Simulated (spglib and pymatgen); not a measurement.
## Ti₂Te₂P in R-3m

Space group R-3m, hexagonal axes (No. 166); a = 3.6504 Å, b = 3.6504 Å, c = 29.8334 Å, α = 90.00°, β = 90.00°, γ = 120.00°

```tsv
atom	site	symmetry	x	y	z
Ti	6c	3m	0.0000	0.0000	0.3778
Te	6c	3m	0.0000	0.0000	0.2283
P	3a	-3m	0.0000	0.0000	0.0000
```

In the conventional cell, repeated periodically, the Te atom at (0.0000, 0.0000, 0.2283) of the first cell is removed; no atom relaxes.

Question: Give the symmetry of the changed crystal and its independent sites.

Answer: Trigonal, point group 3m (order 6, from 12), Pearson symbol hP14. (No energy is implied.) Sites in one of the equivalent settings:

Space group P3m1 (No. 156); a = b = 3.650 Å, c = 29.833 Å, α = β = 90.00°, γ = 120.00°

| atom | site | symmetry | x | y | z |
|---|---|---|---|---|---|
| Ti | 1c | 3m. | 0.6667 | 0.3333 | 0.9555 |
| Ti | 1c | 3m. | 0.6667 | 0.3333 | 0.7112 |
| Te | 1b | 3m. | 0.3333 | 0.6667 | 0.8949 |
| Te | 1a | 3m. | 0.0000 | 0.0000 | 0.7717 |
| P | 1a | 3m. | 0.0000 | 0.0000 | 0.0000 |
| Ti | 1b | 3m. | 0.3333 | 0.6667 | 0.2888 |
| Ti | 1b | 3m. | 0.3333 | 0.6667 | 0.0445 |
| Te | 1c | 3m. | 0.6667 | 0.3333 | 0.1051 |
| P | 1c | 3m. | 0.6667 | 0.3333 | 0.3333 |
| Ti | 1a | 3m. | 0.0000 | 0.0000 | 0.6222 |
| Ti | 1a | 3m. | 0.0000 | 0.0000 | 0.3778 |
| Te | 1c | 3m. | 0.6667 | 0.3333 | 0.5616 |
| Te | 1b | 3m. | 0.3333 | 0.6667 | 0.4384 |
| P | 1b | 3m. | 0.3333 | 0.6667 | 0.6667 |

The structure is the DFT-relaxed one (GGA, GGA+U or r2SCAN) of Materials Project entry mp-12527. By spglib and pymatgen, symprec 0.01 Å.
